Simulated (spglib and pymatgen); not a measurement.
Space group I-4 (No. 82); a = b = 11.188 Å, c = 5.658 Å, α = β = γ = 90.00°

| atom | site | symmetry | x | y | z |
|---|---|---|---|---|---|
| Hf | 8g | 1 | 0.0238 | 0.1455 | 0.2248 |
| Hf | 8g | 1 | 0.2150 | 0.3143 | 0.0117 |
| Hf | 8g | 1 | 0.0822 | 0.6057 | 0.0466 |
| Sb | 8g | 1 | 0.0338 | 0.2095 | 0.7230 |

**Question.** Expand the sites to the full conventional cell.

**Answer.** 32 atoms, in fractional coordinates:

| atom | x | y | z |
|---|---|---|---|
| Hf | 0.0238 | 0.1455 | 0.2248 |
| Hf | 0.1455 | 0.9762 | 0.7752 |
| Hf | 0.3545 | 0.5238 | 0.2752 |
| Hf | 0.4762 | 0.3545 | 0.7248 |
| Hf | 0.5238 | 0.6455 | 0.7248 |
| Hf | 0.6455 | 0.4762 | 0.2752 |
| Hf | 0.8545 | 0.0238 | 0.7752 |
| Hf | 0.9762 | 0.8545 | 0.2248 |
| Hf | 0.1857 | 0.7150 | 0.4883 |
| Hf | 0.2150 | 0.3143 | 0.0117 |
| Hf | 0.2850 | 0.1857 | 0.5117 |
| Hf | 0.3143 | 0.7850 | 0.9883 |
| Hf | 0.6857 | 0.2150 | 0.9883 |
| Hf | 0.7150 | 0.8143 | 0.5117 |
| Hf | 0.7850 | 0.6857 | 0.0117 |
| Hf | 0.8143 | 0.2850 | 0.4883 |
| Hf | 0.0822 | 0.6057 | 0.0466 |
| Hf | 0.1057 | 0.4178 | 0.4534 |
| Hf | 0.3943 | 0.0822 | 0.9534 |
| Hf | 0.4178 | 0.8943 | 0.5466 |
| Hf | 0.5822 | 0.1057 | 0.5466 |
| Hf | 0.6057 | 0.9178 | 0.9534 |
| Hf | 0.8943 | 0.5822 | 0.4534 |
| Hf | 0.9178 | 0.3943 | 0.0466 |
| Sb | 0.0338 | 0.2095 | 0.7230 |
| Sb | 0.2095 | 0.9662 | 0.2770 |
| Sb | 0.2905 | 0.5338 | 0.7770 |
| Sb | 0.4662 | 0.2905 | 0.2230 |
| Sb | 0.5338 | 0.7095 | 0.2230 |
| Sb | 0.7095 | 0.4662 | 0.7770 |
| Sb | 0.7905 | 0.0338 | 0.2770 |
| Sb | 0.9662 | 0.7905 | 0.7230 |

Coordinates from mp-15964 of the Materials Project (computed, not measured). By spglib and pymatgen, symprec 0.01 Å.
